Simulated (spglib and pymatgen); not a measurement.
Space group P6₃/mmc (No. 194); a = b = 4.018 Å, c = 16.084 Å, α = β = 90.00°, γ = 120.00°

| atom | site | symmetry | x | y | z |
|---|---|---|---|---|---|
| Cs | 2c | -6m2 | 0.3333 | 0.6667 | 0.2500 |
| Tm | 2a | -3m. | 0.0000 | 0.0000 | 0.0000 |
| S | 4f | 3m. | 0.6667 | 0.3333 | 0.0897 |

Problem. List the spots of the zero-order Laue zone for the beam along [1 -1 0].

Solution. one of each Friedel pair, out to 0.75 1/Å (kinematic intensities, thin crystal, no double diffraction; above 0.5 % of the strongest):

```csv
hkl,g (1/Å),d (Å),I (%)
002,0.124,8.042,3.3
004,0.249,4.021,69
006,0.373,2.681,17
008,0.497,2.011,41
110,0.498,2.009,100
112,0.513,1.949,1.5
1 1 -2,0.513,1.949,1.5
114,0.556,1.797,22
1 1 -4,0.556,1.797,22
0 0 10,0.622,1.608,3.7
116,0.622,1.608,4.3
1 1 -6,0.622,1.608,4.3
118,0.704,1.421,22
1 1 -8,0.704,1.421,22
0 0 12,0.746,1.340,39
```

Coordinates from mp-1078990 of the Materials Project (computed, not measured). By spglib and pymatgen, symprec 0.01 Å.
